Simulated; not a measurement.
Variants of one calculation on OsN (P6/mmm, 6 atoms in the cell)

```
CELL_PARAMETERS angstrom
      5.25305     0.00000     0.00000
     -2.62652     4.54927     0.00000
      0.00000     0.00000     4.23876
ATOMIC_POSITIONS crystal
  Os 0.50000 0.00000 0.00000
  Os 0.50000 0.50000 0.00000
  Os 0.00000 0.50000 0.00000
  N  0.00000 0.00000 0.00000
  N  0.33333 0.66667 0.50000
  N  0.66667 0.33333 0.50000
```

Base run A: PBE run with an electronic-structure code, self-consistent single point.

Its settings: basis.ecutwfc = 420 eV; kpoints.mp_grid.grid = 5 5 5; hamiltonian.xc = pbe; hamiltonian.pseudopotentials = {kind: paw} (the program's default PAW files); scf.occupations.method = cold; scf.occupations.width = 0.272 eV.

The starting cell was generated: these elements placed on a structure prototype, without a prior relaxation; it need not be a known phase or ordering of this composition. Its lattice was rescaled by a random factor within 2.5 % of one. Spin-orbit coupling is off. Spin polarisation is off; with an odd number of electrons in the cell that forces a metal, and a magnetic state may lie lower. In the base run, with a pressure of about -31 GPa the cell is away from its equilibrium volume at this level. The program's pressure includes its estimate of the finite-basis (Pulay) stress.

ΔF is the free energy per atom less that of run A. 

Run A gave: pressure (GPa) -30.83; k-points 15.

Runs:
- B: scf.convergence.dr2_threshold: default (1e-07 eV) → 0.1 eV
- C: scf.occupations.width: 0.272 eV → 0.5 eV
- D: kpoints.mp_grid.grid: 5 5 5 → 4 4 4; scf.occupations.width: 0.272 eV → 0.1 eV
- E: scf.algorithm: default → direct_min
- F: scf.mixing.algorithm: default (the program chose MSR1) → broyden
- G: scf.mixing.preconditioner: default (the program chose LDOS) → none

### Question
What does run C change against A?

### Answer
The free energy goes down by 10.8 meV/atom and the pressure goes from -30.83 to -30.57 GPa.

```
run  ΔF (meV/atom)  pressure (GPa)  k-points
---  -------------  --------------  --------
A             0.00          -30.83        15
B             0.68          -30.78        15
C            -10.8          -30.57        15
D              2.6          -31.16        12
E             0.00          -30.83        15
F             0.00          -30.83        15
G             0.00          -30.83        15
```

Keys are those of the program.
